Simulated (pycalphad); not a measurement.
CALPHAD calculation (pycalphad, COST 507 light-alloy database (1999)), 1 atm. These are 1990s assessments: newer ones move some temperatures and phases. Diffusion is slow at the low end, where real alloys seldom reach equilibrium.

Ti-50.4Al (at.%): equilibrium cooling sequence

```json
[
 {"T (K)": "1783.6", "phases above": "LIQUID", "phases below": "BCC_A2 + LIQUID"},
 {"T (K)": "1775.9", "phases above": "BCC_A2 + LIQUID", "phases below": "HCP_A3 + LIQUID"},
 {"T (K)": "1714 ± 1", "phases above": "HCP_A3 + LIQUID", "phases below": "ALTI + HCP_A3"},
 {"T (K)": "1564.7", "phases above": "ALTI + HCP_A3", "phases below": "ALTI"}
]
```

Changes were sought between steps of 40 K, so a narrower field can be missed.

Database names, with the compositions (at.%) that they take in these runs: ALTI: Al 50-53 Ti 47-50. BCC_A2 is bcc; HCP_A3 is hcp.
